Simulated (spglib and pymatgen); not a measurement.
# Ho$_{2}$Be$_{2}$SiO$_{7}$ structure problem

A powder of Ho2Be2SiO7 is tetragonal.

Simulated powder pattern, Cu Kα, λ = 1.54184 Å (kinematic, ideal powder, no thermal factors, no anomalous dispersion; the 18 strongest lines at most, above 1 %, up to 2θ = 90°):

| 2θ (°) | I/Imax (%) |
|---|---|
| 18.57 | 53 |
| 25.38 | 25 |
| 27.27 | 52 |
| 30.79 | 27 |
| 33.19 | 100 |
| 37.65 | 10 |
| 38.94 | 17 |
| 43.47 | 19 |
| 47.11 | 42 |
| 51.52 | 12 |
| 53.13 | 12 |
| 53.68 | 11 |
| 55.24 | 14 |
| 55.29 | 18 |
| 56.78 | 19 |
| 65.15 | 15 |
| 72.33 | 15 |
| 81.53 | 12 |

Q: Index the lines and give the lattice centring and cell parameters.

A: Centring P, a = b = 7.3135 Å, c = 4.7778 Å, α = β = γ = 90.00°. Lines: 18.57° (001), 25.38° (111), 27.27° (210), 30.79° (201), 33.19° (211), 37.65° (002), 38.94° (310), 43.47° (311), 47.11° (212), 51.52° (410), 53.13° (330), 53.68° (401), 55.24° (411), 55.29° (312), 56.78° (331), 65.15° (213), 72.33° (521), 81.53° (522). The structure behind the pattern has space group P-42₁m (No. 113); the lines alone need not fix it.

Coordinates from mp-7013 of the Materials Project (computed, not measured). (spglib and pymatgen; tolerance 0.01 Å.)
